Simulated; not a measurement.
# Stack of Hf2CCl2 MXene under Hf2NS2 MXene, unshifted in a perpendicular field, part 2 of 3

Aim: how the stack of Hf2CCl2 MXene under Hf2NS2 MXene, unshifted screens a field along its normal, and what the field does to its bands. A positive field points along +c.

Plane-wave DFT, PBE-D4, built-in PAW.

So far. Step 2 (Relaxing the slab): The lattice constant a goes from 3.253 to 3.386 Å.

### 3. Atoms held, field 0, start network

A sawtooth potential applies the field, turning back in the middle of the vacuum. With the dipole correction the typed value is the field outside the slab. The induced dipole is small, so the SCF threshold is tight.

The cell differs from the one that the last finished run ended in (c 61.831 → 32.629 Å).

Contents of input.yaml:

```yaml
crystal:
  lattice:
    - [3.3860875152, 0.0, 0.0]
    - [-1.6930437576, 2.9324378076, 0.0]
    - [0.0, 0.0, 32.62852215]
  atoms:
    - { symbol: Cl, position: [0.3333333333, 0.6666666667, 0.2758322905] }
    - { symbol: Hf, position: [0.6666666667, 0.3333333333, 0.3306473307] }
    - { symbol: C, position: [0.0, 0.0, 0.3664132038] }
    - { symbol: Hf, position: [0.3333333333, 0.6666666667, 0.4024908825] }
    - { symbol: Cl, position: [0.6666666667, 0.3333333333, 0.4565214939] }
    - { symbol: S, position: [0.3333333333, 0.6666666667, 0.5505443185] }
    - { symbol: Hf, position: [0.6666666667, 0.3333333333, 0.5985531403] }
    - { symbol: "N", position: [0.0, 0.0, 0.6373147997] }
    - { symbol: Hf, position: [0.3333333333, 0.6666666667, 0.6763797691] }
    - { symbol: S, position: [0.6666666667, 0.3333333333, 0.7241677095] }
kpoints:
  mp_grid: { grid: [18, 18, 1] }
  band_path:
    path: [[0, 0, 0], [0.5, 0, 0], [0.33333333, 0.33333333, 0], [0, 0, 0]]
    npoints: 16
hamiltonian:
  xc: pbe
  dispersion: d4
scf:
  occupations: { method: fermi_dirac, width: 0.02585 }
  convergence: { dr2_threshold: 1.0e-10 }
efield:
  axis: 3
  dipole_correction: true
  ramp_position: 0.97
  ramp_width: 0.06
  amplitude: 0
output:
  dos: { projected: true, e_range: [-6, 5] }
  bader: true
  write_potential: true
  write_density: true
  volumetric_format: npy
  elf: true
```

On the command line:

```console
$ dft run input.yaml --threads 4 --pin off --max-ram 6144MiB --backend cpu --events-out ev --progress --plain --runs-dir out
```

Numbers of over 12 decimals in the logs are rounded to 6 here.

The program printed:

```text
[...]
Crystal: 10 atoms, lattice volume = 323.985 Å³
Basis set: ecut = 420 eV, 6349 PW (Γ)
Bands: 84, of which v1, the nominal top of the filled ones, is band 70 counted from 1 (69 counted from 0)
Symmetry: 6 space group operations
[...]
k-points: 37 of 324 (time reversal used)
[...]
SCF iter   1: F=—  HF=-67500.768765 eV  |F-HF|=—  |Δ(HF+E_count)|=         —  Δρ=3.33e-3  dr2=1.21e-1  ethr=1.77e-3  p=-0.078 e·Å  D=-4.34e-2 V/Å  ΔV_dip=1.42 eV  dr2_dipole=3.96e-2  V_vac-E_F(+/−)=5.74/4.32 eV  ⟨swp⟩=8.0  Hψ=12887  notcnv=0  defer=47
efield: sawtooth ramp at fractional position 0.9700 (set: `efield.ramp_position`, or a place that a band, a saddle search or an elastic batch's reference lends), width 0.0600; the density the first Hamiltonian is built on has a dipole p = -0.078 e·Å; the dipole correction subtracts the counter field D = -4.34e-2 V/Å, which shifts the + side's vacuum level by +1.42 eV against the − side's; the planar-averaged density in the ramp window peaks in size at 1.8e-5 e/Å³
[...]
SCF iter   2: F=—  HF=-67500.777604 eV  |F-HF|=—  |Δ(HF+E_count)|=   8.84e-3  Δρ=3.17e-3  dr2=7.97e-2  ethr=8.72e-5  p=-0.114 e·Å  D=-6.39e-2 V/Å  ΔV_dip=2.08 eV  dr2_dipole=1.49e-3  V_vac-E_F(+/−)=5.67/3.58 eV  ⟨swp⟩=3.8  Hψ=6428  notcnv=0  defer=244
[...]
SCF iter  12: F=-67500.765410 eV  HF=-67500.765410 eV  |F-HF|=3.35e-10  |Δ(HF+E_count)|=  7.28e-11  Δρ=7.41e-8  dr2=7.72e-11  ethr=1.00e-12  p=-0.100 e·Å  D=-5.60e-2 V/Å  ΔV_dip=1.83 eV  dr2_dipole=5.46e-12  V_vac-E_F(+/−)=5.62/3.79 eV  ⟨swp⟩=14.2  Hψ=11868  notcnv=0
SCF 1 converged in 12 iterations: F = -67500.765410 eV  dr2 = 7.72e-11
[...]
NSCF: frozen V_eff on 49 k-points
efield: sawtooth ramp at fractional position 0.9700 (kept from the solve that this one continues, or follows in the run), width 0.0600; the density the first Hamiltonian is built on has a dipole p = -0.100 e·Å; the dipole correction subtracts the counter field D = -5.60e-2 V/Å, which shifts the + side's vacuum level by +1.83 eV against the − side's; the planar-averaged density in the ramp window peaks in size at 3.6e-7 e/Å³
WARN: The output density's exchange-correlation potential varies sharply where the density is thin. Do not read a vacuum level from v_tot or v_xc, or from such a field of the output density. On a cell that repeats whose density bears no net charge and no dipole along the vacuum's axis use v_es (v_loc + v_h of the components); under efield.dipole_correction with no amplitude use v_es + v_field, which holds any externa [...]
SCF converged after 12 iterations
Free energy (F): -67500.765410 eV
[...]
Internal energy: -67500.757368 eV  (E = F + TS)
E sigma→0 (E₀):  -67500.761389 eV
Entropy (-TS):   -0.008042 eV (-0.804 meV/atom)
Fermi energy:    5.500208 eV
Dipole field:    D = -0.055976 V/Å  (p = -0.100223 e·Å, saw-weighted, corrected)
Work function:   Φ+ = 5.6193 eV   Φ− = 3.7928 eV
Levels:          The Fermi level and band energies are counted from a zero that moves with the ramp; work functions are not
[...]
--- Band table (eV; the first three rows and the last of 37) ---
  k-point 0: bands = [... 66 lower, 4.7428, 4.7428, 5.4986, 5.4986, 6.1360, 6.1614, 6.1614, 6.4785, ... 10 higher]
  k-point 1: bands = [... 66 lower, 4.4202, 4.6069, 5.3887, 5.5735, 6.1217, 6.1652, 6.3147, 6.5683, ... 10 higher]
  k-point 2: bands = [... 66 lower, 3.9936, 4.3386, 5.0936, 5.7867, 5.8560, 6.2441, 6.6362, 6.8298, ... 10 higher]
  k-point 36: bands = [... 66 lower, 2.4337, 2.6353, 6.0303, 6.4035, 6.4555, 6.9991, 7.0272, 7.6068, ... 10 higher]
--- Bader charges: 10 sites ---
  site symbol  charge [e]  shift [e]
     0     Cl     -0.7073     0.0002
     1     Hf      1.8149     0.0007
     2      C     -2.2069     0.0018
     3     Hf      1.8351     0.0007
     4     Cl     -0.6862     0.0001
     5      S     -1.0621     0.0000
     6     Hf      1.9665     0.0003
     7      N     -1.8968     0.0006
     8     Hf      1.9715     0.0003
     9      S     -1.0287     0.0000
  estimated error of the sums over rays = 8.9e-4 e
```

It took 87 s on 4 threads of Arm Neoverse V1, shared host; peak memory 1.6 GiB.

Reading the cycles: dr2 is the Hartree energy of the density residual (eV), the measure of convergence; HF is the Harris–Foulkes estimate of the energy, which meets the free energy F at convergence.

Numbers from this step:

* energy at zero smearing: -67500.7614 eV
* work function, upper face: 5.619 eV
* work function, lower face: 3.793 eV
* dipole along the normal: -0.1002 e·Å
* step between the vacuum levels: 1.826 eV

Running mean over a fixed 2.8 Å (it still follows the layers) of the planar mean; the ramp of the sawtooth is left out. Table of electron's electrostatic potential energy less the Fermi level by z:

z (Å), electron's electrostatic potential energy less the Fermi level (eV) and a bar from the least value:
```
      3.5        3.8 ###########################
      4.0        3.8 ###########################
      4.5        3.8 ###########################
      5.0        3.8 ###########################
      5.5        3.8 ###########################
      6.0        3.8 ###########################
      6.5        3.7 ##########################
      7.0        3.2 ##########################
      7.5        1.5 ######################
      8.0       -0.8 ##################
      8.5       -2.5 ###############
      9.0       -4.6 ###########
      9.5       -7.3 ######
     10.0       -9.0 ###
     10.5       -9.3 ###
     11.0       -9.6 ##
     11.5      -10.5 #
     12.0      -10.8 
     12.5      -10.3 #
     13.0       -9.5 ##
     13.5       -9.2 ###
     14.0       -8.8 ####
     14.5       -6.7 ########
     15.0       -3.9 #############
     15.5       -1.8 ################
     16.0       -0.4 ###################
     16.5        0.4 ####################
     17.0       -0.2 ###################
     17.5       -1.8 ################
     18.0       -4.4 ############
     18.5       -7.3 ######
     19.0       -8.7 ####
     19.5       -9.1 ###
     20.0       -9.4 ###
     20.5       -9.8 ##
     21.0       -9.8 ##
     21.5       -9.4 ###
     22.0       -9.1 ###
     22.5       -8.7 ####
     23.0       -7.6 ######
     23.5       -4.8 ###########
     24.0       -1.9 ################
     24.5        0.4 ####################
     25.0        2.6 #########################
     25.5        4.6 ############################
     26.0        5.4 ##############################
     26.5        5.6 ##############################
     27.0        5.6 ##############################
     27.5        5.6 ##############################
     28.0        5.6 ##############################
     28.5        5.6 ##############################
     29.0        5.6 ##############################
```

The density of states has structure finer than the step of the table below, so its rows give means over 0.25 eV, whole bins alone (the curve runs from -6 to 1.99 eV). Peaks (eV: height): -4.920: 9.81, -4.810: 21.0, -4.730: 16.9, -4.540: 10.7, -4.430: 10.3, -4.020: 23.9, -3.410: 15.4.

Table of density of states by energy, zero at the Fermi level; means over each step:

```tsv
energy (eV)	density of states (states/eV a cell)
-5.75	5.29
-5.50	5.34
-5.25	7.88
-5.00	6.62
-4.75	11.5
-4.50	7.77
-4.25	5.07
-4.00	10.4
-3.75	5.83
-3.50	8.70
-3.25	7.01
-3.00	4.60
-2.75	4.56
-2.50	4.64
-2.25	5.95
-2.00	4.36
-1.75	3.62
-1.50	2.19
-1.25	1.54
-1.00	2.29
-0.75	2.07
-0.50	1.67
-0.25	1.56
0.00	2.60
0.25	2.22
0.50	2.77
0.75	2.57
1.00	2.89
1.25	2.26
1.50	2.38
1.75	3.35
```

Projected DOS per atom over height of the atomic layer and energy from the Fermi level. Layers: Cl Hf C Hf Cl S Hf N Hf S from below.

Values in states/eV, 22 rows by 10 columns, each cell a mean:
```
0.06 0.51 0.06 0.41 0.05 0.12 0.82 0.26 0.80 0.12
0.06 0.46 0.05 0.38 0.05 0.11 0.51 0.11 0.48 0.10
0.07 0.54 0.05 0.47 0.06 0.11 0.53 0.10 0.50 0.11
0.07 0.63 0.05 0.57 0.06 0.08 0.42 0.06 0.40 0.08
0.05 0.51 0.03 0.48 0.05 0.15 0.47 0.10 0.44 0.16
0.05 0.60 0.04 0.58 0.05 0.13 0.37 0.07 0.34 0.14
0.03 0.25 0.04 0.24 0.03 0.13 0.32 0.06 0.30 0.15
0.06 0.47 0.09 0.45 0.06 0.14 0.28 0.05 0.26 0.17
0.06 0.47 0.08 0.45 0.06 0.17 0.18 0.06 0.18 0.22
0.04 0.37 0.06 0.36 0.05 0.31 0.08 0.13 0.13 0.46
0.03 0.27 0.04 0.27 0.03 0.91 0.29 0.27 0.40 1.32
0.02 0.26 0.03 0.27 0.03 1.71 0.50 0.36 0.46 1.69
0.00 0.03 0.00 0.03 0.01 1.52 0.36 0.39 0.40 1.64
0.03 0.03 0.08 0.02 0.07 1.70 0.46 0.26 0.53 1.49
0.25 0.56 1.65 0.51 0.38 1.66 0.66 0.25 0.58 1.35
0.21 0.96 2.58 0.89 0.39 0.47 0.23 0.09 0.23 0.46
0.50 0.65 1.60 0.71 0.48 1.22 0.60 0.66 0.74 1.58
0.68 0.44 1.19 0.47 0.86 1.04 0.49 0.38 0.40 0.69
1.14 0.32 0.50 0.42 1.67 0.35 0.89 3.50 0.85 0.27
2.06 0.36 0.19 0.35 1.76 0.34 0.37 0.97 0.36 0.27
1.20 0.18 0.08 0.19 1.16 0.26 0.51 1.51 0.49 0.23
1.81 0.32 0.15 0.43 2.34 0.17 0.27 0.67 0.25 0.12
```
Columns: height of the atomic layer (Å) from 9 to 23.6 (not evenly spaced); rows upwards: energy from the Fermi level (eV) from -5.96 to 1.96.

Electronic bands along the path, in eV, zero at the Fermi level:

```tsv
point	band 66	band 67	band 68	band 69	band 70	band 71	band 72	band 73
Γ	-1.86	-0.76	-0.76	0.00	0.00	0.64	0.66	0.66
halfway	-2.07	-2.07	-1.61	-1.43	-0.54	1.09	1.26	1.92
M	-2.46	-2.37	-2.22	-1.77	-1.17	1.73	2.31	3.07
halfway	-3.02	-2.82	-2.43	-1.20	-0.07	1.75	2.35	2.53
K	-3.30	-3.07	-2.86	0.53	0.90	0.96	1.50	1.53
halfway	-2.58	-2.36	-2.06	-0.83	0.00	0.42	0.78	2.09
Γ	-1.86	-0.76	-0.76	0.00	0.00	0.64	0.66	0.66
```

Valence density in the ca plane at fractional y = 0.333, with atoms of Hf and Cl and S within 0.2 Å of it. It is the smooth field of the valence electrons, not physical close to the nuclei.

Values in e/Å³, 5 rows by 16 columns, each cell a mean:
```
 0  0  1  1  0  0  1  5  1  0  0  1  0  0  0  0
 0  0  1  1  0  0  2 21  2  0  0  1  1  0  0  0
 0  0  1  1  0  0  1  6  1  0  0  1  0  0  0  0
 0  0  0  0  0  0  0  0  0  0  0  0  0  0  0  0
 0  0  0  0  0  0  0  0  0  0  0  0  0  0  0  0
```
Columns run along c (16.0 Å, from fractional 0.37 to 0.86 of the cell), rows up along a (3.4 Å). Atoms in or near the plane, at fractional coordinates: Cl at (0.46, 0.67), Hf at (0.60, 0.67), S at (0.72, 0.67).

Electrostatic potential energy in the ca plane at fractional y = 0.333, with atoms of Hf and Cl and S within 0.2 Å of it. With pseudopotentials it is smooth inside the atoms' cores, unlike the true potential.

Ten even steps from '0' (-36 eV) to '9' (10 eV), each cell a mean:
```
99999999999999999999987533578888888656899999
99999999999999999999986200158898885101699999
99999999999999999999984001037899983000389999
99999999999999999999985100047899884000489999
99999999999999999999987411368888887424799999
99999999999999999999888766788877788878999999
99999999999999999998888888888765678999999999
99999999999999999998788888888765678999999998
99999999999999999998888877888876678899999999
```
Columns run along c (16.0 Å, from fractional 0.06 to 0.55 of the cell; values clipped at the 3rd and 97th percentile), rows up along a (3.4 Å). Atoms in or near the plane, at fractional coordinates: Hf at (0.33, 0.67), Cl at (0.46, 0.67).

ELF in the ca plane at fractional y = 0.333, with atoms of Hf and Cl and S within 0.2 Å of it. It is the smooth field of the valence electrons, not physical close to the nuclei.

Values, 5 rows by 16 columns, each cell a mean:
```
0.00 0.00 0.00 0.00 0.06 0.27 0.22 0.57 0.32 0.27 0.32 0.81 0.72 0.09 0.35 0.32
0.00 0.00 0.00 0.00 0.01 0.04 0.24 0.81 0.46 0.29 0.49 0.59 0.83 0.11 0.08 0.45
0.00 0.00 0.00 0.00 0.06 0.27 0.23 0.59 0.32 0.27 0.33 0.81 0.73 0.09 0.34 0.34
0.00 0.00 0.00 0.02 0.28 0.70 0.51 0.18 0.51 0.27 0.16 0.35 0.21 0.25 0.73 0.52
0.00 0.00 0.00 0.02 0.28 0.72 0.53 0.18 0.53 0.27 0.15 0.32 0.18 0.26 0.75 0.54
```
Columns run along c (16.0 Å, from fractional 0.10 to 0.59 of the cell), rows up along a (3.4 Å). Atoms in or near the plane, at fractional coordinates: Hf at (0.33, 0.67), Cl at (0.46, 0.67).

The work function of the upper face is 5.62 eV.

### 4. Atoms held, field 0.1 V/Å

Edit input.yaml of step 3 so:

```diff
@@ -30,8 +30,6 @@
   dipole_correction: true
-  ramp_position: 0.97
-  ramp_width: 0.06
-  amplitude: 0
+  ramp_position: 0.9617
+  ramp_width: 0.0775
+  amplitude: 0.1
 output:
-  dos: { projected: true, e_range: [-6, 5] }
-  bader: true
   write_potential: true
@@ -39,2 +37 @@
   volumetric_format: npy
-  elf: true
```

The program printed:

```text
[...]
Crystal: 10 atoms, lattice volume = 323.985 Å³
Basis set: ecut = 420 eV, 6349 PW (Γ)
Bands: 84, of which v1, the nominal top of the filled ones, is band 70 counted from 1 (69 counted from 0)
Symmetry: 6 space group operations
[...]
k-points: 37 of 324 (time reversal used)
[...]
k-point 0: bands = [... 66 lower, 4.7529, 4.7529, 5.5030, 5.5030, 6.1378, 6.1681, 6.1681, 6.4863, ... 10 higher]
  k-point 1: bands = [... 66 lower, 4.4305, 4.6169, 5.3929, 5.5779, 6.1282, 6.1674, 6.3216, 6.5761, ... 10 higher]
  k-point 2: bands = [... 66 lower, 4.0071, 4.3487, 5.0974, 5.7910, 5.8634, 6.2453, 6.6433, 6.8380, ... 10 higher]
  k-point 36: bands = [... 66 lower, 2.4374, 2.6576, 6.0309, 6.4049, 6.4604, 7.0053, 7.0361, 7.6149, ... 10 higher]
[key lines of the parts left out:]
SCF converged after 19 iterations
Free energy (F): -67500.759819 eV
Fermi energy:    5.506512 eV
Dipole field:    D = -0.006472 V/Å  (p = -0.011588 e·Å, saw-weighted, corrected)
```

Wall time 89 s (4 threads); peak memory 1.5 GiB.

The dipole is -0.0116 e·Å, 0.0886 e·Å from its value without field.

### 5. Atoms held, field -0.1 V/Å

Edit input.yaml of step 4 so:

```diff
@@ -32,3 +32,3 @@
   ramp_width: 0.0775
-  amplitude: 0.1
+  amplitude: -0.1
 output:
```

The program printed:

```text
[...]
Crystal: 10 atoms, lattice volume = 323.985 Å³
Basis set: ecut = 420 eV, 6349 PW (Γ)
Bands: 84, of which v1, the nominal top of the filled ones, is band 70 counted from 1 (69 counted from 0)
Symmetry: 6 space group operations
[...]
k-points: 37 of 324 (time reversal used)
[...]
k-point 0: bands = [... 66 lower, 4.7306, 4.7306, 5.4921, 5.4921, 6.1321, 6.1525, 6.1525, 6.4685, ... 10 higher]
  k-point 1: bands = [... 66 lower, 4.4078, 4.5948, 5.3825, 5.5671, 6.1128, 6.1610, 6.3055, 6.5581, ... 10 higher]
  k-point 2: bands = [... 66 lower, 3.9781, 4.3264, 5.0877, 5.7805, 5.8463, 6.2408, 6.6268, 6.8193, ... 10 higher]
  k-point 36: bands = [... 66 lower, 2.4278, 2.6108, 6.0276, 6.4001, 6.4486, 6.9908, 7.0160, 7.5965, ... 10 higher]
[key lines of the parts left out:]
SCF converged after 18 iterations
Free energy (F): -67500.779864 eV
Fermi energy:    5.491733 eV
Dipole field:    D = -0.105477 V/Å  (p = -0.188852 e·Å, saw-weighted, corrected)
```

Elapsed: 86 s, on 4 threads; peak memory 1.5 GiB; 5.7 min of CPU time.

The dipole is -0.189 e·Å, -0.0886 e·Å from its value without field.

### 6. Single point, field 0.2 V/Å

Edit input.yaml of step 5 so:

```diff
@@ -32,3 +32,3 @@
   ramp_width: 0.0775
-  amplitude: -0.1
+  amplitude: 0.2
 output:
```

The program printed:

```text
[...]
Crystal: 10 atoms, lattice volume = 323.985 Å³
Basis set: ecut = 420 eV, 6349 PW (Γ)
Bands: 84, of which v1, the nominal top of the filled ones, is band 70 counted from 1 (69 counted from 0)
Symmetry: 6 space group operations
[...]
k-points: 37 of 324 (time reversal used)
[...]
k-point 0: bands = [... 66 lower, 4.7632, 4.7632, 5.5079, 5.5079, 6.1399, 6.1751, 6.1751, 6.4943, ... 10 higher]
  k-point 1: bands = [... 66 lower, 4.4410, 4.6272, 5.3976, 5.5828, 6.1349, 6.1701, 6.3288, 6.5842, ... 10 higher]
  k-point 2: bands = [... 66 lower, 4.0208, 4.3591, 5.1017, 5.7957, 5.8711, 6.2467, 6.6507, 6.8464, ... 10 higher]
  k-point 36: bands = [... 66 lower, 2.4414, 2.6801, 6.0320, 6.4068, 6.4658, 7.0116, 7.0453, 7.6232, ... 10 higher]
[key lines of the parts left out:]
SCF converged after 18 iterations
Free energy (F): -67500.763093 eV
Fermi energy:    5.513113 eV
Dipole field:    D = 0.043047 V/Å  (p = 0.077073 e·Å, saw-weighted, corrected)
```

The job ended after 88 s (4 threads; peak memory 1.5 GiB).

The dipole is 0.0771 e·Å, 0.177 e·Å from its value without field.

### 7. Atoms held, field -0.2 V/Å

Edit input.yaml of step 6 so:

```diff
@@ -32,3 +32,3 @@
   ramp_width: 0.0775
-  amplitude: 0.2
+  amplitude: -0.2
 output:
```

The program printed:

```text
[...]
Crystal: 10 atoms, lattice volume = 323.985 Å³
Basis set: ecut = 420 eV, 6349 PW (Γ)
Bands: 84, of which v1, the nominal top of the filled ones, is band 70 counted from 1 (69 counted from 0)
Symmetry: 6 space group operations
[...]
k-points: 37 of 324 (time reversal used)
[...]
k-point 0: bands = [... 66 lower, 4.7187, 4.7187, 5.4862, 5.4862, 6.1286, 6.1438, 6.1438, 6.4586, ... 10 higher]
  k-point 1: bands = [... 66 lower, 4.3957, 4.5830, 5.3768, 5.5613, 6.1041, 6.1573, 6.2966, 6.5481, ... 10 higher]
  k-point 2: bands = [... 66 lower, 3.9629, 4.3145, 5.0823, 5.7747, 5.8369, 6.2378, 6.6177, 6.8089, ... 10 higher]
  k-point 36: bands = [... 66 lower, 2.4221, 2.5866, 6.0254, 6.3972, 6.4421, 6.9827, 7.0050, 7.5863, ... 10 higher]
[key lines of the parts left out:]
SCF converged after 19 iterations
Free energy (F): -67500.803179 eV
Fermi energy:    5.483547 eV
Dipole field:    D = -0.154962 V/Å  (p = -0.277451 e·Å, saw-weighted, corrected)
```

Wall time 88 s (4 threads); peak memory 1.5 GiB; 5.7 min of CPU time.

The dipole is -0.277 e·Å, -0.177 e·Å from its value without field.

### 8. Single point, field 0.35 V/Å

Edit input.yaml of step 7 so:

```diff
@@ -30,6 +30,8 @@
   dipole_correction: true
-  ramp_position: 0.9617
-  ramp_width: 0.0775
-  amplitude: -0.2
+  ramp_position: 0.9437
+  ramp_width: 0.1134
+  amplitude: 0.35
 output:
+  dos: { projected: true, e_range: [-6, 5] }
+  bader: true
   write_potential: true
@@ -37 +39,2 @@
   volumetric_format: npy
+  elf: true
```

The program printed:

```text
[...]
Crystal: 10 atoms, lattice volume = 323.985 Å³
Basis set: ecut = 420 eV, 6349 PW (Γ)
Bands: 84, of which v1, the nominal top of the filled ones, is band 70 counted from 1 (69 counted from 0)
Symmetry: 6 space group operations
[...]
k-points: 37 of 324 (time reversal used)
[...]
--- Bader charges: 10 sites ---
  site symbol  charge [e]  shift [e]
     0     Cl     -0.7187     0.0002
     1     Hf      1.8067     0.0008
     2      C     -2.2065     0.0018
     3     Hf      1.8349     0.0007
     4     Cl     -0.6864     0.0001
     5      S     -1.0618     0.0000
     6     Hf      1.9671     0.0003
     7      N     -1.8958     0.0006
     8     Hf      1.9736     0.0003
     9      S     -1.0131     0.0000
  estimated error of the sums over rays = 8.7e-4 e
[key lines of the parts left out:]
SCF converged after 19 iterations
Free energy (F): -67500.784632 eV
Fermi energy:    5.522392 eV
Dipole field:    D = 0.117358 V/Å  (p = 0.210124 e·Å, saw-weighted, corrected)
```

It took 1.8 min on 4 threads; peak memory 1.6 GiB.

The dipole is 0.210 e·Å, 0.310 e·Å from its value without field.

[end of part 2 of 3]

[Logs are printed without paths, hosts, clocks, repeated set-up lines and the standing remarks that a program may print on its own settings, such as how far it seeks lower states.]

[Hosts, paths, dates, database ids (printed as entryN), source tags and the programs' standing remarks are cut or masked in the printed files.]

[Maps of the electrostatic potential energy from the program leave out the sawtooth potential of an applied field or a dipole correction, so their vacuum need not be flat; planar profiles and work functions include it.]

[The density of states shown here was stored with 400 of the rows of the run's finer table, so its peaks can read low, often by over a quarter, or be missed, and its means over a window can be off by a tenth or more.]
